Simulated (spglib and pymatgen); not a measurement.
# CeCuSb₂: a form to analyse

A powder of CeCuSb$_{2}$ is tetragonal.

Simulated powder pattern, Co Kα, λ = 1.79026 Å (kinematic, ideal powder, no thermal factors, no anomalous dispersion; the 18 strongest lines at most, above 1 %, up to 2θ = 90°):

| 2θ (°) | I/Imax (%) |
|---|---|
| 30.83 | 10 |
| 31.38 | 19 |
| 35.17 | 16 |
| 39.17 | 25 |
| 39.62 | 100 |
| 41.51 | 8.6 |
| 48.22 | 44 |
| 54.41 | 7.2 |
| 58.34 | 7.0 |
| 58.39 | 17 |
| 58.67 | 6.5 |
| 63.80 | 12 |
| 65.48 | 9.0 |
| 70.58 | 14 |
| 74.46 | 6.6 |
| 79.03 | 14 |
| 84.10 | 24 |
| 85.34 | 4.5 |

Q: Index the lines and give the lattice centring and cell parameters.

A: Centring P, a = b = 4.382 Å, c = 10.104 Å, α = β = γ = 90.00°. Lines: 30.83° (003), 31.38° (102), 35.17° (111), 39.17° (103), 39.62° (112), 41.51° (004), 48.22° (200), 54.41° (114), 58.34° (203), 58.39° (105), 58.67° (212), 63.80° (213), 65.48° (204), 70.58° (220), 74.46° (116), 79.03° (215), 84.10° (312), 85.34° (224). The structure behind the pattern has space group P4/nmm, origin choice 1 (No. 129); the lines alone need not fix it.

Coordinates from mp-672238 of the Materials Project (computed, not measured). Worked out with spglib and pymatgen to 0.01 Å.
